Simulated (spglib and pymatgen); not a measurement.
HfPd2 in I4/mmm

Space group I4/mmm (No. 139); a = 3.3993 Å, b = 3.3993 Å, c = 8.7142 Å, α = 90.00°, β = 90.00°, γ = 90.00°

| atom | site | symmetry | x | y | z |
|---|---|---|---|---|---|
| Hf | 2a | 4/mmm | 0.0000 | 0.0000 | 0.0000 |
| Pd | 4e | 4mm | 0.0000 | 0.0000 | 0.3390 |

The cell is strained by -2 % along [100]; perpendicular directions and fractional coordinates are kept.

Problem. Which space group has the crystal after this change?

Solution. Orthorhombic, point group mmm (order 8, from 16), Pearson symbol oI6. Geometry alone; nothing is said of energy. Sites in one of the equivalent settings:

Space group Immm (No. 71); a = 3.3313 Å, b = 3.3993 Å, c = 8.7142 Å, α = 90.00°, β = 90.00°, γ = 90.00°

```
atom  site  symmetry       x       y       z
----  ----  --------  ------  ------  ------
Hf      2a       mmm  0.0000  0.0000  0.0000
Pd      4i       mm2  0.0000  0.0000  0.3390
```

Structure: Materials Project mp-1207004, relaxed with DFT. (spglib and pymatgen; tolerance 0.01 Å.)
